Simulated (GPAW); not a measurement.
# Polarising 1T-GeClBr monolayer with a field along the normal

The dipole of the cell at several fields, atoms fixed. What does the strongest field give, and what length does the slope stand for?

Set-up. GPAW 26.7.0, plane waves (400 eV), PAW setups, PBE, 12×12 mesh, a dipole layer in the vacuum; geometry relaxed without an applied field with GPAW. The cell's area is 13.80 Å², and e/ε0 = 180.95 V Å.

What came out, but for one run:

| field (V/Å) | dipole (e Å) |
| --- | --- |
| −0.2 | −0.0906 |
| −0.1 | −0.0562 |
| −0.05 | −0.0389 |
| 0.05 | −0.0045 |
| 0.1 | 0.0128 |
| 0.2 | 0.0473 |
| 0.3 | ? |

**Question.** What is the dipole at 0.3 V/Å?

Worked answer. A line through the 6 points has the slope α = 0.345 e Å per V/Å and the intercept p₀ = −0.0217 e Å (r.m.s. residual 3.5e−05). At 0.3 V/Å it gives p = −0.0217 + 0.345 × 0.3 = 0.0817 e Å; the run gives 0.0818 e Å, so the response stays linear to 0.0 % of the induced part. Dividing by ε0 and the area: α/(ε0 A) = 0.345 × 180.95 / 13.80 = 4.52 Å, against 3.08 Å between the outer nuclei. For a gapped layer this length is t(1 − 1/ε), so it fixes ε only once a thickness t is chosen.

**Limits.** This is the electronic response alone; ions that move would add to it in polar layers. No run was spin-polarised, so magnetic states weren't tested. Layers with unlike faces were relaxed with their cell in a fully periodic cell without the dipole layer, so their atoms felt a small spurious field.

Measured cost of this study's runs, whether or not they are used above (GPAW, PBE, GeBrCl, 3 atoms, k-mesh 12×12), all on 1 thread of Intel Xeon Platinum 8559C (Emerald Rapids), shared host:

| run | cutoff | runs | wall time |
| --- | --- | --- | --- |
| relaxation | 600 eV | 1 | 4.8 min |
| whole script | 400 eV | 8 | 10 to 28 s each |
